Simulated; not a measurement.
Input and output of a self-consistent single point for AgCl (I4mm, 2 atoms in the cell) (unnamed code).

Method: PBE (plane waves, PAW; the unnamed code).

The change in words: 1 x 1 x 1 supercell, one Ag atom moved by 0.02 angstrom along z. Reference geometry:
```xyz
2
Lattice="0.0000 2.7611 2.7611 2.7611 0.0000 2.7611 2.7611 2.7611 0.0000" Properties=species:S:1:pos:R:3 pbc="T T T"
Ag     0.0000     0.0000     0.0000
Cl     2.7611     2.7611     2.7611
```

Reference input (self-consistent single point, DFT, PBE, plane waves, default PAW files): basis.ecutwfc = 30.9 Ry; kpoints.mp_grid.grid = 8 8 8; hamiltonian.xc = pbe; hamiltonian.pseudopotentials = {kind: paw} (the program's default PAW files); scf.occupations.method = fermi_dirac; scf.occupations.width = 0.0015 Ry. This run's input differs from it in these lines:

```diff
@@ -6,3 +6,3 @@
   atoms:
-    - { symbol: Ag, position: [0.000000, 0.000000, 0.000000] }
+    - { symbol: Ag, position: [0.003622, 0.003622, -0.003622] }
     - { symbol: Cl, position: [0.500000, 0.500000, 0.500000] }
```

Log, with long lists cut:

```
SCF iter   1: F=—  HF=-8670.883524 eV  |F-HF|=—  |Δ(HF+E_count)|=         —  Δρ=6.25e-4  dr2=1.03e-4  ethr=1.77e-3  ⟨swp⟩=5.4  Hψ=4877  notcnv=0
all-band conjugate gradients solve this SCF's bands
preconditioner: auto → none
SCF iter   2: F=—  HF=-8670.884205 eV  |F-HF|=—  |Δ(HF+E_count)|=   6.81e-4  Δρ=2.43e-4  dr2=1.54e-5  ethr=3.97e-7  ⟨swp⟩=3.0  Hψ=2572  notcnv=0
SCF iter   3: F=—  HF=-8670.884220 eV  |F-HF|=—  |Δ(HF+E_count)|=   1.42e-5  Δρ=1.34e-4  dr2=2.92e-6  ethr=5.94e-8  ⟨swp⟩=2.0  Hψ=1474  notcnv=0
SCF iter   4: F=—  HF=-8670.884226 eV  |F-HF|=—  |Δ(HF+E_count)|=   5.90e-6  Δρ=5.32e-5  dr2=5.08e-7  ethr=1.12e-8  ⟨swp⟩=2.1  Hψ=1459  notcnv=0
iter 5 did not close the SCF: its close was put off for the readings that it lacked (scf_convergence_deferred on its scf_iter line)
SCF iter   5: F=-8670.884227 eV  HF=-8670.884227 eV  |F-HF|=7.11e-8  |Δ(HF+E_count)|=   1.34e-6  Δρ=1.14e-5  dr2=2.36e-8  ethr=1.95e-9  ⟨swp⟩=2.0  Hψ=1534  notcnv=0
SCF iter   6: F=-8670.884227 eV  HF=-8670.884227 eV  |F-HF|=1.17e-9  |Δ(HF+E_count)|=   7.98e-8  Δρ=4.55e-6  dr2=5.97e-9  ethr=9.06e-11  ⟨swp⟩=2.0  Hψ=3267  notcnv=0
SCF 1 converged in 6 iterations: F = -8670.884227 eV  dr2 = 5.97e-9
Free energy (F): -8670.884227 eV
Internal energy: -8670.884227 eV  (E = F + TS)
E sigma→0 (E₀):  -8670.884227 eV
Fermi energy:    8.805220 eV
--- Forces (eV/Å), atoms counted from 1 ---
  atom   1  Ag     0.00000000    -0.00000000    -0.02536713
  atom   2  Cl     0.00000000     0.00000000     0.02537914
--- Stress (GPa, compression-positive) ---
        2.289418       0.000000       0.000000
        0.000000       2.289418       0.000000
        0.000000       0.000000       2.309631
  P = ⅓ Tr σ = 2.2962 GPa (22.962 kbar)
  The stress holds the Pulay correction. Without it, at fixed plane waves, as pw.x and ABINIT print it: P = 2.2579 GPa
```

The run converged in 6 iterations. Against the reference run the free energy stays essentially unchanged (within 1 meV/atom), the pressure moves little (2.29 to 2.30 GPa), the largest force goes from 0.000 to 0.025 eV/Å and the gap on the mesh stays at 0.909 eV.

The starting cell has typed, rounded lattice constants, without a prior relaxation at this level. Its lattice was rescaled by up to half a per cent. For this run, on top of that: 1 x 1 x 1 supercell, one Ag atom moved by 0.02 angstrom along z. The unnamed code's pressure includes its estimate of the finite-basis (Pulay) stress.

Keys are those of the unnamed code.
